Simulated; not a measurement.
Input and output of a self-consistent single point for the (111) slab of BaF2 (cut from a parent of space group no. 225; 9 atoms in the cell) (unnamed code).

Method of the run: PBE (plane waves, PAW; the unnamed code).

The change in words: vacuum of 8 angstrom (first run: 14 Å). Reference geometry:
```
BaF2
1.0
    4.37091     0.00000     0.00000
    2.18546     3.78532     0.00000
    0.00000     0.00000    22.92211
Ba F
3 6
Direct
  0.00000   0.00000   0.34431
  0.33333   0.33333   0.50000
  0.66667   0.66667   0.65570
  0.66667   0.66667   0.30538
  0.33333   0.33333   0.38323
  0.00000   0.00000   0.46108
  0.66667   0.66667   0.53892
  0.33333   0.33333   0.61677
  0.00000   0.00000   0.69462
```

Reference input (self-consistent single point, DFT, PBE, plane waves, default PAW files): basis.ecutwfc = 30.9 Ry; kpoints.mp_grid.grid = 6 6 1; hamiltonian.xc = pbe; hamiltonian.pseudopotentials = {kind: paw} (the program's default PAW files); scf.occupations.method = fermi_dirac; scf.occupations.width = 0.0007 Ry. This run's input differs from it in these lines:

Input for the unnamed code:
```diff
@@ -5,13 +5,13 @@
     - [2.18545500, 3.78531900, 0.00000000]
-    - [0.00000000, 0.00000000, 22.92211100]
+    - [0.00000000, 0.00000000, 16.92211100]
   atoms:
-    - { symbol: Ba, position: [0.00000000, 0.00000000, 0.34430500] }
-    - { symbol: Ba, position: [0.33333300, 0.33333300, 0.49999800] }
-    - { symbol: Ba, position: [0.66666700, 0.66666700, 0.65569500] }
-    - { symbol: F, position: [0.66666700, 0.66666700, 0.30538200] }
-    - { symbol: F, position: [0.33333300, 0.33333300, 0.38322900] }
-    - { symbol: F, position: [0.00000000, 0.00000000, 0.46107500] }
-    - { symbol: F, position: [0.66666700, 0.66666700, 0.53892100] }
-    - { symbol: F, position: [0.33333300, 0.33333300, 0.61677100] }
-    - { symbol: F, position: [0.00000000, 0.00000000, 0.69461800] }
+    - { symbol: Ba, position: [0.00000000, 0.00000000, 0.28910100] }
+    - { symbol: Ba, position: [0.33333300, 0.33333300, 0.49999700] }
+    - { symbol: Ba, position: [0.66666700, 0.66666700, 0.71089900] }
+    - { symbol: F, position: [0.66666700, 0.66666700, 0.23637700] }
+    - { symbol: F, position: [0.33333300, 0.33333300, 0.34182600] }
+    - { symbol: F, position: [0.00000000, 0.00000000, 0.44727400] }
+    - { symbol: F, position: [0.66666700, 0.66666700, 0.55272100] }
+    - { symbol: F, position: [0.33333300, 0.33333300, 0.65817400] }
+    - { symbol: F, position: [0.00000000, 0.00000000, 0.76362300] }
 basis:
```

Output, abridged:

```
SCF iter   1: F=—  HF=-22716.654105 eV  |F-HF|=—  |Δ(HF+E_count)|=         —  Δρ=8.67e-4  dr2=2.15e-3  ethr=1.77e-3  ⟨swp⟩=10.6  Hψ=1727  notcnv=0
all-band conjugate gradients solve this SCF's bands
preconditioner: auto → Resta (q_TF=auto, 2.176 Å⁻¹)
SCF iter   2: F=—  HF=-22716.657567 eV  |F-HF|=—  |Δ(HF+E_count)|=   3.46e-3  Δρ=9.20e-4  dr2=1.64e-3  ethr=2.98e-6  ⟨swp⟩=4.0  Hψ=753  notcnv=0  defer=30
   [... lines left out ...]
SCF iter   5: F=—  HF=-22716.657940 eV  |F-HF|=—  |Δ(HF+E_count)|=   1.93e-5  Δρ=9.34e-5  dr2=2.11e-5  ethr=1.58e-7  ⟨swp⟩=2.0  Hψ=421  notcnv=0  defer=30
SCF iter   6: F=—  HF=-22716.658161 eV  |F-HF|=—  |Δ(HF+E_count)|=   2.21e-4  Δρ=3.51e-5  dr2=2.80e-6  ethr=2.93e-8  ⟨swp⟩=2.0  Hψ=506  notcnv=0  defer=30
SCF iter   7: F=—  HF=-22716.658160 eV  |F-HF|=—  |Δ(HF+E_count)|=   6.04e-7  Δρ=1.51e-5  dr2=6.00e-7  ethr=3.89e-9  ⟨swp⟩=2.0  Hψ=472  notcnv=0  defer=30
SCF iter   8: F=-22716.658160 eV  HF=-22716.658160 eV  |F-HF|=5.65e-8  |Δ(HF+E_count)|=   1.27e-7  Δρ=5.37e-6  dr2=6.50e-8  ethr=1.39e-10  ⟨swp⟩=10.6  Hψ=1746  notcnv=0
SCF 1 converged in 8 iterations: F = -22716.658160 eV  dr2 = 6.50e-8
Free energy (F): -22716.658160 eV
Internal energy: -22716.658160 eV  (E = F + TS)
E sigma→0 (E₀):  -22716.658160 eV
Fermi energy:    2.553683 eV
--- Forces (eV/Å), atoms counted from 1 ---
  atom   1  Ba     0.00000000    -0.00000000    -0.28749214
  atom   2  Ba     0.00000000     0.00000000     0.00000000
  atom   3  Ba    -0.00000000     0.00000000     0.28749214
  atom   4  F      0.00000000     0.00000000     0.12669354
  atom   5  F     -0.00000000    -0.00000000     0.08463197
  atom   6  F      0.00000000     0.00000000    -0.09315894
  atom   7  F     -0.00000000    -0.00000000     0.09315894
  atom   8  F     -0.00000000     0.00000000    -0.08463197
  atom   9  F      0.00000000    -0.00000000    -0.12669354
--- Stress (GPa, compression-positive) ---
       -0.170146       0.000000       0.000000
       -0.000000      -0.170146      -0.000000
        0.000000      -0.000000       0.361050
  P = ⅓ Tr σ = 0.0069 GPa (0.069 kbar)
  The stress holds the Pulay correction. Without it, at fixed plane waves, as pw.x and ABINIT print it: P = -0.2423 GPa
```

The run converged in 8 iterations. Against the reference run the free energy is nearly the same (within 1 meV/atom), the largest force stays at 0.287 eV/Å and the gap on the mesh goes from 6.288 to 6.176 eV.

The starting cell has typed, rounded lattice constants, without a prior relaxation at this level. The slab is cut from that crystal, and its faces are unrelaxed. Its lattice was rescaled by up to half a per cent. Spin polarisation is off, though cut faces can carry moments; a gap of a slab can lie between surface states.
